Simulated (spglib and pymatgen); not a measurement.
Space group R-3c, hexagonal axes (No. 167); a = 5.5948 Å, b = 5.5948 Å, c = 13.4604 Å, α = 90.00°, β = 90.00°, γ = 120.00°

| atom | site | symmetry | x | y | z |
|---|---|---|---|---|---|
| La | 6a | 32 | 0.0000 | 0.0000 | 0.2500 |
| Ga | 6b | -3. | 0.0000 | 0.0000 | 0.0000 |
| O | 18e | .2 | 0.4309 | 0.4309 | 0.2500 |

In the conventional cell, repeated periodically, the O atom at (0.4309, 0.4309, 0.2500) of the first cell is removed; no atom relaxes.

**Question.** What space group results, and how do the sites split?

**Answer.** Monoclinic, point group 2 (order 2, from 12), Pearson symbol mS58. Sites in one of the equivalent settings:

Space group C2 (No. 5); a = 9.6905 Å, b = 5.5948 Å, c = 13.4604 Å, α = β = γ = 90.00°

```tsv
atom	site	symmetry	x	y	z
La	4c	1	0.1667	0.5000	0.3333
La	4c	1	0.3333	0.0000	0.1667
Ga	4c	1	0.0000	0.0000	0.2500
Ga	4c	1	0.1667	0.5000	0.0833
O	4c	1	0.0488	0.7154	0.1667
O	4c	1	0.2846	0.2846	0.0000
O	4c	1	0.1667	0.0691	0.8333
O	4c	1	0.1179	0.2154	0.1667
La	2a	2	0.0000	0.0000	0.0000
La	2b	2	0.5000	0.5000	0.5000
O	4c	1	0.3821	0.2846	0.3333
O	4c	1	0.1667	0.9309	0.3333
O	4c	1	0.0488	0.2846	0.6667
Ga	4c	1	0.3333	0.0000	0.4167
O	4c	1	0.2154	0.2154	0.5000
O	2b	2	0.5000	0.0691	0.5000
```

Coordinates from mp-3336 of the Materials Project (computed, not measured). Analysis: spglib and pymatgen, 0.01 Å.
